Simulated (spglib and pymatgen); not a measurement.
# SrEu₄Se₅: a form to analyse

The cell below is in an arbitrary setting: basis, origin, orientation and order of atoms are not standard.

```yaml
crystal:
  lattice:
    - [-12.49270, -2.18098, 9.29858]
    - [7.23392, 2.18098, 0.00000]
    - [-7.23392, 2.18098, 0.00000]
  atoms:
    - { symbol: Eu, position: [0.47036, 0.95184, 0.62532] }
    - { symbol: Eu, position: [0.87300, 0.95414, 0.02566] }
    - { symbol: Eu, position: [0.07181, 0.95270, 0.22591] }
    - { symbol: Eu, position: [0.27155, 0.95328, 0.42507] }
    - { symbol: Se, position: [0.17168, 0.45299, 0.82549] }
    - { symbol: Se, position: [0.36882, 0.44883, 0.02679] }
    - { symbol: Se, position: [0.77342, 0.45273, 0.42749] }
    - { symbol: Se, position: [0.56994, 0.45325, 0.22349] }
    - { symbol: Se, position: [0.97454, 0.45715, 0.62419] }
    - { symbol: Sr, position: [0.67168, 0.95299, 0.82549] }
```

Find the space group, the conventional cell and the occupied Wyckoff positions.

Monoclinic, point group 2/m, Pearson symbol mS20; the primitive cell holds 10 atoms. Sites, in one of the equivalent choices of origin:

Space group C2/m (No. 12); a = 14.4678 Å, b = 4.3620 Å, c = 10.6826 Å, α = γ = 90.00°, β = 119.49°

```
atom  site  symmetry       x       y       z
----  ----  --------  ------  ------  ------
Sr      2a       2/m  0.0000  0.0000  0.0000
Eu      4i         m  0.0996  0.5000  0.4001
Eu      4i         m  0.2002  0.0000  0.7987
Se      4i         m  0.2013  0.0000  0.3029
Se      4i         m  0.3980  0.0000  0.1017
Se      2c       2/m  0.5000  0.5000  0.5000
```

Structure: Materials Project mp-1218290, relaxed with DFT. By spglib and pymatgen, symprec 0.01 Å.
